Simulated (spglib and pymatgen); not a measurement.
A powder of Bi2Pb2Se5 is trigonal.

Simulated powder pattern, Ag Kα, λ = 0.560885 Å (kinematic, ideal powder, no thermal factors, no anomalous dispersion; the 18 strongest lines at most, above 1 %, up to 2θ = 30°):

```tsv
2θ (°)	I/Imax (%)
3.75	4.5
7.50	8.9
8.95	14
9.52	9.1
10.40	100
14.28	41
15.18	40
15.81	9.4
16.92	6.5
16.95	7.5
18.44	23
20.89	15
22.81	17
23.97	21
24.27	5.2
24.30	5.6
25.93	16
26.45	8.3
```

Problem. Assign Miller indices and find the cell.

Solution. Centring P, a = 4.2469 Å, b = 4.2469 Å, c = 17.1517 Å, α = 90.00°, β = 90.00°, γ = 120.00°. Lines: 3.75° (0002), 7.50° (0004), 8.95° (1 0 -1 1)+(0 1 -1 1), 9.52° (1 0 -1 2), 10.40° (0 1 -1 3)+(1 0 -1 3), 14.28° (1 0 -1 6)+(0 1 -1 6), 15.18° (1 1 -2 0), 15.81° (0 1 -1 7)+(1 0 -1 7), 16.92° (0009), 16.95° (1 1 -2 4), 18.44° (2 0 -2 3)+(0 2 -2 3), 20.89° (0 2 -2 6)+(2 0 -2 6), 22.81° (1 1 -2 9), 23.97° (1 2 -3 3)+(2 1 -3 3), 24.27° (1 1 -2 10), 24.30° (0 1 -1 12)+(1 0 -1 12), 25.93° (2 1 -3 6)+(1 2 -3 6), 26.45° (3 0 -3 0). The structure behind the pattern has space group P-3m1 (No. 164); the lines alone need not fix it.

Structure: Materials Project mp-570930, relaxed with DFT. (spglib and pymatgen; tolerance 0.01 Å.)
